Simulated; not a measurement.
## H-SiSi-Cl chair monolayer in a perpendicular field

What dipole does a perpendicular field induce in the H-SiSi-Cl chair monolayer, and does the gap follow? A positive field points along +c.

Calculated with an electronic-structure code; plane-wave DFT, PBE-D3(BJ), built-in PAW (set soft_1); PAW set soft_1.

Most raw output is cut from this account.

### Step 1. Set-up

The cell holds 4 atoms: 1 Cl, 2 Si and 1 H. Its edges and angles: a = 3.663 Å, b = 3.663 Å, c = 39.590 Å, α = 90.0°, β = 90.0°, γ = 120.0°. Vacuum lies along c.

### Step 2. Relaxing the slab

The starting cell is a guess, so the in-plane lattice and the atoms are relaxed first, with the slab cut off from its images along the normal.

Input file input.yaml:

```yaml
crystal:
  lattice:
    - [3.663, 0.0, 0.0]
    - [-1.8315, 3.1722510541, 0.0]
    - [0.0, 0.0, 39.5899999981]
  atoms:
    - { symbol: Cl, position: [0.6666666667, 0.3333333333, 0.4458196514] }
    - { symbol: Si, position: [0.6666666667, 0.3333333333, 0.4996211164] }
    - { symbol: Si, position: [0.3333333333, 0.6666666667, 0.5183127052] }
    - { symbol: H, position: [0.3333333333, 0.6666666667, 0.5541803486] }
  periodic: [true, true, false]
kpoints:
  mp_grid: { grid: [12, 12, 1] }
hamiltonian:
  xc: pbe
  dispersion: d3bj
  pseudopotentials: { kind: paw, paw: { folder: soft_1 } }
scf:
  occupations: { method: fermi_dirac, width: 0.05 }
  convergence: { dr2_threshold: 1.0e-09 }
relax:
  f_tol: 0.004
  max_steps: 90
  cell: {}
output:
  write_potential: true
  write_density: true
  volumetric_format: npy
```

Command:

```console
dft run input.yaml --threads 2 --pin off --max-ram 3072MiB --backend cpu --events-out ev --progress --plain --runs-dir out
```

Elapsed: 44 s, on 2 threads of Arm Neoverse V1, shared host; peak memory 0.62 GiB; 87 s of CPU time.

The steps of the relaxation:

```
step  energy less that of the first step (eV)  largest force component (eV/Å)  volume (Å³)
   1                                   0.0000                          1.8306       460.03
   2                                  -0.2759                          0.5630       487.75
   3                                  -0.3357                          0.0872       509.10
   4                                  -0.3381                          0.0328       514.96
   5                                  -0.3379                          0.1003       515.07
   6                                  -0.3382                          0.0022       515.45
  7*                                  -0.3401                          0.0010       515.45
```

Relaxation steps marked * repeat the geometry before them on a plane-wave basis chosen anew for their cell, so energy and pressure can jump there. Relaxation step 5 was tried and not accepted.

Forces are held to the 6 operations that the run works with; a distortion that breaks them can't arise in this run.

```
cell as run  before  after  change
      a (Å)   3.663  3.877  +5.9 %
      b (Å)   3.663  3.877  +5.9 %
```

The atoms that moved most (Å, along periodic axes as changes of fractional coordinates times the final cell, across vacuum about the mean position):

```
atom     dx     dy      dz  length
  H4  0.000  0.000   0.044   0.044
 Si3  0.000  0.000  -0.040   0.040
 Si2  0.000  0.000  -0.031   0.031
 Cl1  0.000  0.000   0.028   0.028
```

Numbers from this step:

| Item | Value |
| --- | --- |
| gap on the k-mesh | 1.871 eV |

The lattice constant a goes from 3.663 to 3.877 Å.

### Step 3. Single point, field 0

A sawtooth potential applies the field, turning back in the middle of the vacuum. With the dipole correction the typed value is the field outside the slab. The induced dipole is small, so the SCF threshold is tight.

The cell differs from the one that the last finished run ended in (c 39.590 → 22.306 Å).

Input file input.yaml:

```yaml
crystal:
  lattice:
    - [3.8773436445, 0.0, 0.0]
    - [-1.9386718223, 3.3578780954, 0.0]
    - [0.0, 0.0, 22.3060957923]
  atoms:
    - { symbol: Cl, position: [0.6666666667, 0.3333333333, 0.4034771519] }
    - { symbol: Si, position: [0.6666666667, 0.3333333333, 0.4963207855] }
    - { symbol: Si, position: [0.3333333333, 0.6666666667, 0.529104921] }
    - { symbol: H, position: [0.3333333333, 0.6666666667, 0.5965228481] }
kpoints:
  mp_grid: { grid: [18, 18, 1] }
  band_path:
    path: [[0, 0, 0], [0.5, 0, 0], [0.33333333, 0.33333333, 0], [0, 0, 0]]
    npoints: 16
hamiltonian:
  xc: pbe
  dispersion: d3bj
  pseudopotentials: { kind: paw, paw: { folder: soft_1 } }
scf:
  occupations: { method: fermi_dirac, width: 0.02585 }
  convergence: { dr2_threshold: 1.0e-10 }
efield:
  axis: 3
  dipole_correction: true
  ramp_position: 0.97
  ramp_width: 0.06
  amplitude: 0
output:
  dos: { projected: true, e_range: [-6, 5] }
  write_potential: true
  write_density: true
  volumetric_format: npy
  elf: true
```

The job ended after 14 s (2 threads; peak memory 0.49 GiB; 28 s of CPU time).

This step gave:

```yaml
dipole_along_the_normal: 0.08008 e·Å
gap_along_the_path: 1.871 eV
smallest_direct_gap_along_the_path: 1.871 eV
step_between_the_vacuum_levels: -1.113 eV
ionisation_energy_upper_face: 4.887 eV
electron_affinity_upper_face: 3.016 eV
ionisation_energy_lower_face: 6.000 eV
gap_the_smaller_of_path_and_mesh: 1.871 eV
```

Running mean over a fixed 2.5 Å (it still follows the layers) of the planar mean; the ramp of the sawtooth is left out. Table of electron's electrostatic potential energy less the Fermi level by z:

z (Å), electron's electrostatic potential energy less the Fermi level (eV) and a bar from the least value:
```
     2.97       5.07 ##############################
     3.42       5.07 ##############################
     3.87       5.07 ##############################
     4.31       5.07 ##############################
     4.76       5.07 ##############################
     5.20       5.07 ##############################
     5.65       5.07 ##############################
     6.10       5.06 ##############################
     6.54       5.02 ##############################
     6.99       4.80 #############################
     7.44       3.91 ###########################
     7.88       2.51 #######################
     8.33       1.27 ###################
     8.77       0.59 ##################
     9.22      -0.30 ###############
     9.67      -1.78 ###########
    10.11      -3.13 #######
    10.56      -4.36 ####
    11.00      -5.31 #
    11.30      -5.79 
    11.75      -5.52 #
    12.19      -4.27 ####
    12.64      -2.16 ##########
    13.09       0.24 #################
    13.53       2.05 ######################
    13.98       3.02 ########################
    14.42       3.44 ##########################
    14.87       3.81 ###########################
    15.32       3.92 ###########################
    15.76       3.95 ###########################
    16.21       3.96 ###########################
    16.66       3.96 ###########################
    17.10       3.96 ###########################
    17.55       3.96 ###########################
    17.99       3.96 ###########################
    18.44       3.96 ###########################
    18.89       3.96 ###########################
    19.33       3.96 ###########################
```

The density of states has structure finer than the step of the table below, so its rows give means over 0.25 eV, whole bins alone (the curve runs from -6 to 2.46 eV). Peaks (eV: height): -5.120: 7.17, -4.700: 13.9, -3.820: 3.61, -3.270: 7.91.

The density of states by energy, zero at the Fermi level of the run, which the smearing sets inside the gap; means over each step:

```
energy (eV)  density of states (states/eV a cell)
      -5.50                                     0
      -5.25                                  3.23
      -5.00                                  2.44
      -4.75                                  5.00
      -4.50                                  4.05
      -4.25                                  2.36
      -4.00                                  2.14
      -3.75                                  2.63
      -3.50                                  2.61
      -3.25                                  4.83
      -3.00                                  2.02
      -2.75                                  1.59
      -2.50                                  1.46
      -2.25                                  1.57
      -2.00                                  1.74
      -1.75                                  1.02
      -1.50                                 0.739
      -1.25                                 0.584
      -1.00                                 0.333
      -0.75                                     0
      -0.50                                     0
      -0.25                                     0
       0.00                                     0
       0.25                                     0
       0.50                                     0
       0.75                                     0
       1.00                                 0.454
       1.25                                  1.12
       1.50                                  1.53
       1.75                                  1.21
       2.00                                  1.05
       2.25                                  2.19
```

Projected DOS per atom over height of the atomic layer and energy from the Fermi level. Layers: Cl Si Si H from below.

Ten even steps from '0' (0.00 states/eV) to '9' (2.07 states/eV), each cell a mean:
```
1410
0210
0320
0110
0000
0000
0000
0000
0000
0010
0110
2130
3120
4020
9031
9111
6310
5231
9452
5330
1110
0000
```
Columns: height of the atomic layer (Å) from 9 to 13.3 (not evenly spaced); rows upwards: energy from the Fermi level (eV) from -5.96 to 2.41.

The electronic bands at the labelled points (eV, zero at the Fermi level of the run, which the smearing sets inside the gap):

```
  point  band 5  band 6  band 7  band 8  band 9  band 10  band 11  band 12
      Γ   -3.28   -3.28   -0.93   -0.93    0.94     2.78     2.79     2.79
halfway   -4.29   -3.56   -2.91   -1.63    1.37     2.66     3.78     4.68
      M   -4.71   -3.82   -3.42   -2.05    0.96     2.19     3.81     5.49
halfway   -4.72   -4.36   -3.35   -2.72    2.35     2.66     3.84     4.48
      K   -4.85   -4.79   -3.27   -3.14    2.61     3.43     4.23     5.62
halfway   -4.45   -3.84   -2.95   -2.19    2.26     3.04     3.61     3.98
      Γ   -3.28   -3.28   -0.93   -0.93    0.94     2.78     2.79     2.79
```

ELF in the ca plane at fractional y = 0.333, with atoms of Cl and Si within 0.2 Å of it. It is the smooth field of the valence electrons, not physical close to the nuclei.

Ten even steps from '0' (0.00) to '9' (0.89), each cell a mean:
```
00000000147999743699963111000000000000000000
00000000269999875468862000000000000000000000
00000000369955897344542000000000000000000000
00000000369854897344442000000000000000000000
00000000269999986457762000000000000000000000
00000000258999754699963100000000000000000000
00000000024676412589863234320000000000000000
00000000000010001367643467742000000000000000
00000000000000001367643467752000000000000000
00000000013565311589853234420000000000000000
```
Columns run along c (16.0 Å, from fractional 0.20 to 0.92 of the cell), rows up along a (3.9 Å). Atoms in or near the plane, at fractional coordinates: Cl at (0.40, 0.67), Si at (0.50, 0.67).

Electrostatic potential energy in the ca plane at fractional y = 0.333, with atoms of Cl and Si within 0.2 Å of it. With pseudopotentials it is smooth inside the atoms' cores, unlike the true potential.

Ten even steps from '0' (-37 eV) to '9' (3 eV), each cell a mean:
```
99999999999888888767889999999999999999999999
99999999998411575102689999999999999999999999
99999999995000152040278999999999999999999999
99999999995000052151278999999999999999999999
99999999997300475101589999999999999999999999
99999999999877888656789999999999999999999999
99999999999999999888889999999999999999999999
99999999999999999988788999999999999999999999
99999999999999999988788999999999999999999999
99999999999999999888889999999999999999999999
```
Columns run along c (16.0 Å, from fractional 0.20 to 0.92 of the cell; values clipped at the 3rd and 97th percentile), rows up along a (3.9 Å). Atoms in or near the plane, at fractional coordinates: Cl at (0.40, 0.67), Si at (0.50, 0.67).

Valence density in the ca plane at fractional y = 0.333, with atoms of Cl and Si within 0.2 Å of it. It is the smooth field of the valence electrons, not physical close to the nuclei.

Ten steps, logarithmic in the rise over the least value, from '0' (0.0 e/Å³) to '9' (1.6 e/Å³), each cell a mean:
```
00000000124677655667654211000000000000000000
00000000146999876667653210000000000000000000
00000000258999987656653210000000000000000000
00000000258999987655653210000000000000000000
00000000247999976667653210000000000000000000
00000000135787655667654211000000000000000000
00000000013455434566654321100000000000000000
00000000001222223455554332100000000000000000
00000000001122223455554332100000000000000000
00000000012344433556654321100000000000000000
```
Columns run along c (16.0 Å, from fractional 0.20 to 0.92 of the cell), rows up along a (3.9 Å). Atoms in or near the plane, at fractional coordinates: Cl at (0.40, 0.67), Si at (0.50, 0.67).

The gap is 1.87 eV, with the valence edge 4.89 eV and the conduction edge 3.02 eV under the upper vacuum level.

### Step 4. Single point, field 0.1 V/Å

Changes to input.yaml since step 3:

```diff
@@ -25,7 +25,6 @@
   dipole_correction: true
-  ramp_position: 0.97
-  ramp_width: 0.06
-  amplitude: 0
+  ramp_position: 0.9108
+  ramp_width: 0.1466
+  amplitude: 0.1
 output:
-  dos: { projected: true, e_range: [-6, 5] }
   write_potential: true
@@ -33,2 +32 @@
   volumetric_format: npy
-  elf: true
```

Elapsed: 14 s, on 2 threads; peak memory 0.47 GiB; 27 s of CPU time.

The dipole is 0.114 e·Å, 0.0335 e·Å from its value without field, and the gap 1.874 eV.

### Step 5. Single point, field -0.1 V/Å

Changes to input.yaml since step 4:

```diff
@@ -27,3 +27,3 @@
   ramp_width: 0.1466
-  amplitude: 0.1
+  amplitude: -0.1
 output:
```

Run time: 14 s. Hardware: 2 threads; peak memory 0.47 GiB; 27 s of CPU time.

The dipole is 0.0465 e·Å, -0.0335 e·Å from its value without field, and the gap 1.867 eV.

### Step 6. Response, atoms held

This step: plane-wave DFT, PBE-D3(BJ), built-in PAW (set soft_1); response to a field along the normal, atoms held; PAW set soft_1.

The dipoles give the slope, and the difference of two potentials shows where the field is screened.

Numbers from this step:

| Property | Result |
| --- | --- |
| equivalent conductor thickness p/(ε₀AE) | 4.658 Å |
| distance between the outer atoms | 4.306 Å |

Table of dipole of the cell by applied field:

```
applied field (V/Å)  dipole of the cell (e·Å)
            -0.1000                    0.0465
             0.0000                    0.0801
             0.1000                     0.114
```

Local field over the applied field, running mean. From the potentials at -0.1 and 0.1 V/Å; running mean over 2.5 Å. Local field over applied field against z:

```
z (Å)  local field over applied field
  4.5                           1.000
  5.0                           0.999
  5.5                           0.998
  6.0                           0.990
  6.5                           0.967
  7.0                           0.901
  7.5                           0.769
  8.0                           0.605
  8.5                           0.445
  9.0                           0.315
  9.5                           0.235
 10.0                           0.186
 10.5                           0.145
 11.0                           0.138
 11.5                           0.147
 12.0                           0.160
 12.5                           0.249
 13.0                           0.413
 13.5                           0.571
 14.0                           0.711
 14.5                           0.841
 15.0                           0.933
 15.5                           0.976
 16.0                           0.992
 16.5                           0.998
 17.0                           0.999
 17.5                           1.000
 18.0                           1.000
```

Electrons, planar mean, per unit field. The induced electron density by z:

```
z (Å)  induced electron density (e/Å³ per V/Å)
  4.5                                   4.5e-7
  5.0                                   1.9e-6
  5.5                                   7.9e-6
  6.0                                   3.3e-5
  6.5                                   1.3e-4
  7.0                                   4.5e-4
  7.5                                  0.00144
  8.0                                  0.00338
  8.5                                  0.00347
  9.0                                   3.9e-4
  9.5                                  -1.4e-4
 10.0                                 -0.00128
 10.5                                   6.3e-4
 11.0                                  0.00309
 11.5                                  -4.8e-4
 12.0                                 -0.00271
 12.5                                  -4.6e-4
 13.0                                 -0.00115
 13.5                                 -0.00317
 14.0                                 -0.00212
 14.5                                  -9.1e-4
 15.0                                  -3.2e-4
 15.5                                  -1.0e-4
 16.0                                  -3.2e-5
 16.5                                  -8.9e-6
 17.0                                  -2.5e-6
 17.5                                  -7.1e-7
 18.0                                  -1.6e-7
```

The smaller of the gaps on the path and on the k-mesh, counted as 0 under 0.03 eV. The gap by applied field:

```
applied field (V/Å)  gap (eV)
            -0.1000      1.87
             0.0000      1.87
             0.1000      1.87
```

By hand: between -0.1 and 0.1 V/Å the dipole changes by 0.06704 e·Å, a slope of 0.3352 e·Å²/V. A perfect conductor of thickness t has p = ε₀AEt, so t = 180.95 × 0.3352 / 13.020 = 4.66 Å (e/ε₀ = 180.95 V·Å, A in Å²).

The induced dipole is that of a conductor 4.66 Å thick.

### Step 7. Results

```yaml
gap_without_field: 1.87 eV
ionisation_energy_upper_face: 4.89 eV
electron_affinity_upper_face: 3.02 eV
step_between_the_vacuum_levels: -1.11 eV
equivalent_conductor_thickness_atoms_held: 4.66 Å
```

What this shows: The induced dipole equals that of a perfect conductor 4.66 Å thick, while the outer atoms lie 4.31 Å apart; an out-of-plane ε follows only once a thickness t is chosen, by 1 − 1/ε = 4.66 Å / t. The two faces differ: the vacuum level above lies 1.11 eV lower than the one below. The gap stays within 0.01 eV of 1.87 eV over the fields run, up to 0.1 V/Å in size. Semilocal functionals give gaps that are too small, and excitons are not included.

[Logs are printed without paths, hosts, clocks, repeated set-up lines and the standing remarks that a program may print on its own settings, such as how far it seeks lower states.]

[Hosts, paths, dates, database ids (printed as entryN), source tags and the programs' standing remarks are cut or masked in the printed files.]

[Maps of the electrostatic potential energy from the program leave out the sawtooth potential of an applied field or a dipole correction, so their vacuum need not be flat; planar profiles and work functions include it.]

[The density of states shown here was stored with 400 of the rows of the run's finer table, so its peaks can read low, often by over a quarter, or be missed, and its means over a window can be off by a tenth or more.]
